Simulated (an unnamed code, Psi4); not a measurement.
Psi4 was given this input:
```
memory 2 GB

molecule {
-1 2
  F    -0.06370000   -0.92590000   -1.02210000
  C    -0.00730000   -0.08000000    0.00410000
  F    -0.09460000   -0.81350000    1.11140000
  Cl   -1.37300000    1.04080000   -0.07470000
  Cl    1.53870000    0.77860000   -0.01870000
}

set basis sto-3g
set reference uks
set scf_type pk
set puream true
set d_convergence 1e-8
set dft_radial_points 99
set dft_spherical_points 590

energy('pbe0')
print_variables()
```

**Question.** Give the equivalent unnamed-code input.

**Answer.** Several could match; the one computed here: 
Input for the unnamed code:
```yaml
crystal:
  periodic: [false, false, false]
  atoms:
    - {symbol: F, position_ang: [-0.06370000, -0.92590000, -1.02210000]}
    - {symbol: C, position_ang: [-0.00730000, -0.08000000, 0.00410000]}
    - {symbol: F, position_ang: [-0.09460000, -0.81350000, 1.11140000]}
    - {symbol: Cl, position_ang: [-1.37300000, 1.04080000, -0.07470000]}
    - {symbol: Cl, position_ang: [1.53870000, 0.77860000, -0.01870000]}
basis:
  gaussian:
    orbitals: STO-3G
hamiltonian:
  xc: pbe0
total_charge: -1
magnetization: {spin_polarized: true, initial_magnetization: 1}
accuracy: high
```

Both were run: Psi4 gave -1144.117609 Eh and the unnamed code -1144.117609 Eh, 0.000 mEh apart.
